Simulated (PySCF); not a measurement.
Gas-phase reaction: WO₂F₂ + WO₂(OH)₂ → W₂O₆ + F₂ + H₂

Energies from PySCF (xtb for GFN2), thermal terms from the rigid-rotor harmonic-oscillator model, ideal gas at 1 bar. † marks an energy on the PBE0/def2-TZVP geometry and frequencies; other levels use their own. CCSD(T) freezes the core. All species are closed-shell singlets. B3LYP is the form with VWN-RPA correlation. W: scalar-relativistic def2 core potential, no spin-orbit coupling. No R ln 2 is added for the mirror-image form of WO₂(OH)₂. WO₂F₂, W₂O₆: computed as isolated molecules; such fragments, hydroxides, amides, oligomers or adducts are transient or little studied in the gas. CCSD(T) isn't extrapolated to the basis-set limit. The harmonic model lacks anharmonicity and excited electronic states, which grow with temperature; levels with a mode under 35 cm⁻¹ are left out. Soft modes under 120 cm⁻¹ make the harmonic entropy rough for W₂O₆. Warning, large T1 diagnostic: W₂O₆, WO₂(OH)₂, WO₂F₂ (CCSD(T)/def2-SVP†). Warning, point group unlike the PBE0 one: WO₂(OH)₂, WO₂F₂ (GFN2-xTB).

ΔH° and ΔS° at 298 K: B3LYP/def2-TZVP† 743 kJ, 71 J/K; CCSD(T)/def2-SVP† 720 kJ, 71 J/K; GFN2-xTB 763 kJ, 73 J/K; HF/def2-TZVP† 803 kJ, 71 J/K.

### Question
With the heat capacities included, give log10 K (1 bar) at 600, 1000, 1600, 1800, 2500 K from B3LYP/def2-TZVP†, CCSD(T)/def2-SVP†, GFN2-xTB, HF/def2-TZVP†.

### Answer
| T (K) | B3LYP/def2-TZVP† | CCSD(T)/def2-SVP† | GFN2-xTB | HF/def2-TZVP† |
|---|---|---|---|---|
| 600 | -60.9 | -58.9 | -62.5 | -66.1 |
| 1000 | -35.0 | -33.8 | -35.9 | -38.1 |
| 1600 | -20.4 | -19.7 | -20.9 | -22.4 |
| 1800 | -17.8 | -17.1 | -18.2 | -19.5 |
| 2500 | -11.7 | -11.3 | -12.0 | -13.0 |
